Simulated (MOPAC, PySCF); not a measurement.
Ligand exchange on a metal centre used in film growth or etching (Ta F-CH3). Gas-phase values, no solvent.

Quantity: redistribution energy (mixed species minus the weighted end members), in kJ/mol. Semi-empirical values (MOPAC) are differences of heats of formation.

Level 1: B3LYP-D3(BJ)/def2-TZVP // PBE-D3(BJ)/def2-SVP (PySCF)
Level 2: PBE-D3(BJ)/def2-TZVP // PBE-D3(BJ)/def2-SVP (PySCF)
Level 3: frozen-core MP2/6-31G* (LANL2DZ on Ta) // PBE-D3(BJ)/def2-SVP (PySCF)
Level 4: PM6 // PBE-D3(BJ)/def2-SVP (MOPAC)

```
species                                      level 1     level 2  level 3  level 4
----------------------------------------  ----------  ----------  -------  -------
3 of 5 F replaced by CH3: [Ta(F)2(CH3)3]  (withheld)      -19.30   -21.36    -45.6
1 of 5 F replaced by CH3: [Ta(F)4(CH3)]       -36.57  (withheld)   -38.30    -68.0
4 of 5 F replaced by CH3: [Ta(F)(CH3)4]       -11.57  (withheld)   -13.03    -9.73
```

Question: Fill in the missing entries.

Answer: 
- 3 of 5 F replaced by CH3: [Ta(F)2(CH3)3], level 1: -21.64
- 1 of 5 F replaced by CH3: [Ta(F)4(CH3)], level 2: -33.01
- 4 of 5 F replaced by CH3: [Ta(F)(CH3)4], level 2: -9.66
